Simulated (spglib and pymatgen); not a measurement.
The cell below is in an arbitrary setting: basis, origin, orientation and order of atoms are not standard.

```
CELL_PARAMETERS angstrom
     -4.33989    -8.47523    -4.89373
      2.85997     0.29830    -3.05290
     -1.17684    -3.94043     4.27379
ATOMIC_POSITIONS crystal
  Gd 0.36312 0.37330 0.03055
  Gd 0.87216 0.86426 0.02151
  Pt 0.99409 0.74233 0.39958
  Pt 0.24119 0.49523 0.65248
  Pt 0.61764 0.61878 0.27603
  Pt 0.61764 0.61878 0.77603
  Si 0.75094 0.98548 0.64273
  Si 0.11764 0.11878 0.27603
  Si 0.48434 0.25208 0.40933
  Si 0.11764 0.11878 0.77603
```

Problem. Reduce this cell to its standard setting and name the space group.

Solution. Tetragonal, point group 4/mmm, Pearson symbol tP10; the primitive cell holds 10 atoms. Sites, in one of the equivalent choices of origin:

Space group P4/nmm, origin choice 1 (No. 129); a = b = 4.1939 Å, c = 9.8501 Å, α = β = γ = 90.00°

```
atom  site  symmetry       x       y       z
----  ----  --------  ------  ------  ------
Gd      2c       4mm  0.0000  0.5000  0.2545
Si      2c       4mm  0.5000  0.0000  0.1333
Si      2b      -4m2  0.5000  0.5000  0.5000
Pt      2c       4mm  0.5000  0.0000  0.3764
Pt      2a      -4m2  0.0000  0.0000  0.0000
```

The structure is the DFT-relaxed one (GGA, GGA+U or r2SCAN) of Materials Project entry mp-637220. Analysis: spglib and pymatgen, 0.01 Å.
